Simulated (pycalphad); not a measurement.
All values are pycalphad results on the COST 507 light-alloy database (1999) (1 atm), not direct measurements. The database dates from 1999; later assessments differ in places, in temperatures and in the compounds included. Phase fractions are per mole of atoms.

Q: Give the equilibrium state of Al-14.7Mn (at.%) at 1200 K.

A: 
```
T = 1200.00 K, P = 101325 Pa, N = 1 mol of atoms
G = -66861 J/mol, H = 27563 J/mol, S = 78.69 J/(mol K)  (SER reference)
chemical potentials (J/mol): Al -60187, Mn -105585
phase             fraction      x(Al)      x(Mn)
LIQUID              0.8914     0.8676     0.1324
AL11MN4             0.1086     0.7333     0.2667
```

Q: Give the equilibrium state of Al-14.7Mn (at.%) at 750 K.

A: 
```
T = 750.00 K, P = 101325 Pa, N = 1 mol of atoms
G = -40299 J/mol, H = -5436 J/mol, S = 46.49 J/(mol K)  (SER reference)
chemical potentials (J/mol): Al -30880, Mn -94958
phase             fraction      x(Al)      x(Mn)
AL6MN               0.9275     0.8571     0.1429
AL4MN               0.0725     0.8000     0.2000
```

Database names, with the compositions (at.%) that they take in these runs: AL11MN4: Al 73 Mn 27; AL4MN: Al 80 Mn 20; AL6MN: Al 86 Mn 14.
